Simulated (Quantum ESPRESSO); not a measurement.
A self-consistent single point of SiO2 (P4_2/mnm, 6 atoms in the cell) with Quantum ESPRESSO

Level of theory: PBE, GBRV 1.5 ultrasoft (PBE) pseudopotentials (plane waves; Quantum ESPRESSO).

Input:

```fortran
&CONTROL
    calculation = 'scf'
    prefix = 'sio2'
    outdir = './tmp/'
    pseudo_dir = './'
    tprnfor = .true.
    tstress = .true.
/
&SYSTEM
    ibrav = 6
    A = 4.1468130000
    C = 2.6385430000
    nat = 6
    ntyp = 2
    ecutwfc = 40
    ecutrho = 200
    occupations = 'fixed'
    nbnd = 22
/
&ELECTRONS
    conv_thr = 1.0e-11
    mixing_beta = 0.7
/
ATOMIC_SPECIES
Si    28.0850  si_pbe_v1.uspp.F.UPF
O     15.9990  o_pbe_v1.2.uspp.F.UPF
ATOMIC_POSITIONS {crystal}
Si    0.5000000000    0.5000000000    0.5000000000
Si    0.0000000000    0.0000000000    0.0000000000
O     0.6931600000    0.6931600000    0.0000000000
O     0.3068400000    0.3068400000    0.0000000000
O     0.8068400000    0.1931600000    0.5000000000
O     0.1931600000    0.8068400000    0.5000000000
K_POINTS {automatic}
6 6 8  0 0 0
```

Output (repeated stretches shortened):

```
     G-vector sticks info
     --------------------
     sticks:   dense  smooth     PW     G-vecs:    dense   smooth      PW
     Sum         973     777    249                14579    10461    1907

     bravais-lattice index     =            6
     lattice parameter (alat)  =       7.8363  a.u.
     unit-cell volume          =     306.1891 (a.u.)^3
     number of atoms/cell      =            6
     number of atomic types    =            2
     number of electrons       =        32.00
     number of Kohn-Sham states=           22
     kinetic-energy cutoff     =      40.0000  Ry
     charge density cutoff     =     200.0000  Ry
     scf convergence threshold =      1.0E-11
     mixing beta               =       0.7000
     number of iterations used =            8  plain     mixing
     Exchange-correlation= SLA  PW   PBE  PBE
                           (   1   4   3   4   0   0   0)

     crystal axes: (cart. coord. in units of alat)
               a(1) = (   1.000000   0.000000   0.000000 )
               a(2) = (   0.000000   1.000000   0.000000 )
               a(3) = (   0.000000   0.000000   0.636282 )

     reciprocal axes: (cart. coord. in units 2 pi/alat)
               b(1) = (  1.000000  0.000000  0.000000 )
               b(2) = (  0.000000  1.000000  0.000000 )
               b(3) = (  0.000000  0.000000  1.571630 )

     ./si_pbe_v1.uspp.F.UPF
     Pseudo is Ultrasoft + core correction, Zval =  4.0
     Using radial grid of  899 points,  6 beta functions with:
     Q(r) pseudized with  8 coefficients,  rinner =    0.900   0.900   0.900
                                                       0.900   0.900

     ./o_pbe_v1.2.uspp.F.UPF
     Pseudo is Ultrasoft + core correction, Zval =  6.0
     Using radial grid of  737 points,  5 beta functions with:
     Q(r) pseudized with  8 coefficients,  rinner =    0.900   0.900   0.900
                                                       0.900   0.900

     atomic species   valence    mass     pseudopotential
     Si                4.00    28.08500     Si( 1.00)
     O                 6.00    15.99900     O ( 1.00)

     16 Sym. Ops., with inversion, found ( 8 have fractional translation)

   Cartesian axes

     site n.     atom                  positions (alat units)
         1        Si     tau(   1) = (   0.5000000   0.5000000   0.3181411  )
         2        Si     tau(   2) = (   0.0000000   0.0000000   0.0000000  )
         3        O      tau(   3) = (   0.6931600   0.6931600   0.0000000  )
         4        O      tau(   4) = (   0.3068400   0.3068400   0.0000000  )
         5        O      tau(   5) = (   0.8068400   0.1931600   0.3181411  )
         6        O      tau(   6) = (   0.1931600   0.8068400   0.3181411  )

     number of k points=    50
                       cart. coord. in units 2pi/alat
        k(    1) = (   0.0000000   0.0000000   0.0000000), wk =   0.0069444
        k(    2) = (   0.0000000   0.0000000   0.1964537), wk =   0.0138889
        k(    3) = (   0.0000000   0.0000000   0.3929075), wk =   0.0138889
   [... 47 lines left out ...]

     Dense  grid:    14579 G-vectors     FFT dimensions: (  36,  36,  24)

     Smooth grid:    10461 G-vectors     FFT dimensions: (  32,  32,  24)

     Initial potential from superposition of free atoms

     starting charge      31.9987, renormalised to      32.0000

     Self-consistent Calculation

     iteration #  1     ecut=    40.00 Ry     beta= 0.70
     Davidson diagonalization with overlap
     ethr =  1.00E-02,  avg # of iterations =  4.0

     total energy              =    -148.48858051 Ry
     estimated scf accuracy    <       1.14825339 Ry

     iteration #  2     ecut=    40.00 Ry     beta= 0.70
     Davidson diagonalization with overlap
     ethr =  3.59E-03,  avg # of iterations =  2.4

     total energy              =    -148.85313613 Ry
     estimated scf accuracy    <       0.52630810 Ry

     iteration #  3     ecut=    40.00 Ry     beta= 0.70
     Davidson diagonalization with overlap
     ethr =  1.64E-03,  avg # of iterations =  2.1

     total energy              =    -148.93858025 Ry
     estimated scf accuracy    <       0.00487588 Ry

   [... 6 blocks of this kind left out ...]

     iteration # 10     ecut=    40.00 Ry     beta= 0.70
     Davidson diagonalization with overlap
     ethr =  1.05E-12,  avg # of iterations =  3.6

     total energy              =    -148.94107405 Ry
     estimated scf accuracy    <          6.7E-11 Ry

     iteration # 11     ecut=    40.00 Ry     beta= 0.70
     Davidson diagonalization with overlap
     ethr =  2.08E-13,  avg # of iterations =  2.0

     End of self-consistent calculation

          k = 0.0000 0.0000 0.0000 (  1283 PWs)   bands (ev):

   -11.8560  -8.0700  -8.0700  -7.8825  -0.0008   4.4110   4.4110   4.5178
     5.4953   5.7199   7.7704   7.7704   8.4158  10.0882  10.0882  10.9700
    17.1578  17.8473  19.8243  19.8243  22.2825  23.1036

          k = 0.0000 0.0000 0.1965 (  1318 PWs)   bands (ev):

   -11.6411  -7.9586  -7.9586  -7.8542   0.0770   4.5900   4.5900   4.7530
     4.9087   5.4212   7.0690   7.0690   7.7091   9.9274   9.9274  10.7772
    17.8760  18.9869  20.7263  20.7263  21.5958  23.8785

   [... 48 blocks of this kind left out ...]

     highest occupied, lowest unoccupied level (ev):    10.9700   17.1578

!    total energy              =    -148.94107405 Ry
     estimated scf accuracy    <          1.2E-12 Ry

     The total energy is the sum of the following terms:
     one-electron contribution =     -12.71557267 Ry
     hartree contribution      =      31.75037516 Ry
     xc contribution           =     -39.09964920 Ry
     ewald contribution        =    -128.87622734 Ry

     convergence has been achieved in  11 iterations

     Forces acting on atoms (cartesian axes, Ry/au):

     atom    1 type  1   force =     0.00000000    0.00000000    0.00000000
     atom    2 type  1   force =     0.00000000    0.00000000    0.00000000
     atom    3 type  2   force =     0.01252771    0.01252771    0.00000000
     atom    4 type  2   force =    -0.01252771   -0.01252771   -0.00000000
     atom    5 type  2   force =    -0.01252771    0.01252771    0.00000000
     atom    6 type  2   force =     0.01252771   -0.01252771   -0.00000000

     Total force =     0.035434     Total SCF correction =     0.000001

          total   stress  (Ry/bohr**3)                   (kbar)     P=      213.49
   0.00135727   0.00000000   0.00000000          199.66        0.00        0.00
   0.00000000   0.00135727   0.00000000            0.00      199.66        0.00
   0.00000000   0.00000000   0.00163920            0.00        0.00      241.13

   JOB DONE.
```

The run converged in 11 iterations.

The starting cell comes from a database of computed structures (which also holds hypothetical and non-ambient phases and stackings), without a prior relaxation at this level. Its lattice was rescaled by a random factor within 2.5 % of one. With a pressure of about 21 GPa the cell is away from its equilibrium volume at this level.
